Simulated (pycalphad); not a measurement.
All values are pycalphad results on the COST 507 light-alloy database (1999) (1 atm), not direct measurements. The database dates from 1999; later assessments differ in places, in temperatures and in the compounds included. The system is extrapolated from its subsystems; higher-order compounds may be missing.

**Mg-0.84Al-7.29Zn-0.67Cu (at.%): equilibrium cooling sequence**

| T (K) | phases above | phases below |
|---|---|---|
| 851.6 | LIQUID | HCP_A3 + LIQUID |
| 679.0 | HCP_A3 + LIQUID | HCP_A3 + LAVES_C36 + LIQUID |
| 635.0 | HCP_A3 + LAVES_C36 + LIQUID | HCP_A3 + LAVES_C36 + LIQUID + MGZN |
| 634.1 | HCP_A3 + LAVES_C36 + LIQUID + MGZN | HCP_A3 + LAVES_C36 + MGZN |
| 493.1 | HCP_A3 + LAVES_C36 + MGZN | HCP_A3 + LAVES_C14 + LAVES_C36 + MGZN |
| 492.1 | HCP_A3 + LAVES_C14 + LAVES_C36 + MGZN | HCP_A3 + LAVES_C14 + MGZN |
| 458.3 | HCP_A3 + LAVES_C14 + MGZN | HCP_A3 + LAVES_C14 + MGZN + QPHASE |
| 456.4 | HCP_A3 + LAVES_C14 + MGZN + QPHASE | HCP_A3 + MGZN + QPHASE |

Changes were sought between steps of 25 K, so a narrower field can be missed.

Database names, with the compositions (at.%) that they take in these runs: LAVES_C36: Zn 44-52 Mg 33 Cu 13-18 Al 2-5; MGZN: Mg 48 Zn 46-48 Cu 3-5 Al 1; LAVES_C14: Mg 33 Al 25 Zn 23 Cu 19; QPHASE: Al 44 Mg 38 Cu 19. HCP_A3 is hcp.
